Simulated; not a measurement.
The gradient vanishes at this geometry of [Al(Me)2Cl]+.

```xyz
10

Al     0.8666    -0.0969     0.0455
C     -0.3651    -1.6229     0.0021
H     -1.0281    -1.5819     0.8669
H      0.3121    -2.4831     0.0511
H     -0.9314    -1.6081    -0.9297
C     -0.3650     1.6449    -0.0398
H     -1.4038     1.3357    -0.0877
H      0.0710     2.0571    -0.9530
H     -0.0217     2.0820     0.9009
Cl     2.8654     0.2731     0.1436
```
Charge +1, spin multiplicity 2.

Q: Is this stationary point a minimum or a saddle point for PBE0/def2-TZVP, unrestricted? Give the evidence from the Hessian.

A: Minimum. Harmonic wavenumbers (cm⁻¹): 52, 76, 76, 137, 153, 309, 459, 494, 529, 661, 685, 706 (the lowest ones). At this point <S²> = 0.76.
